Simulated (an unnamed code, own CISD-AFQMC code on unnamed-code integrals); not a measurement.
CH2OS, SMILES `O=CS` (O–C–S–H torsion 0°) (charge 0, multiplicity 1).

Cartesian coordinates (Å):
SMILES: SC=O
```xyz
5

O     -1.0368    -0.5433    -0.7807
C     -0.5356     0.1965     0.0110
S      1.1592     0.1917     0.5117
H     -1.0914     0.9938     0.5378
H      1.5046    -0.8387    -0.2799
```
Charge 0, spin multiplicity 1.

Frozen-core correlation energies in cc-pVTZ at a geometry from PBE0-D3(BJ)/def2-TZVP, on an HF energy of -511.47530 Ha (<S^2> = 0.00). Wave-function levels are from the unnamed code, the walk from an own CISD-AFQMC code on the unnamed code integrals (time step 0.005/Ha, trial state from CCSD amplitudes, largest double 0.08).

```tsv
level	correlation energy (mHa)
MP2	-566.9
CCSD	-586.8
CCSD(T)	-614.4
```

### Question
What correlation energy does phaseless AFQMC give, and where does it lie among these levels?

### Answer
-616.1 ± 0.4 mHa (one standard error). AFQMC minus each level: MP2 -49.2 mHa, CCSD -29.3 mHa, CCSD(T) -1.7 mHa.
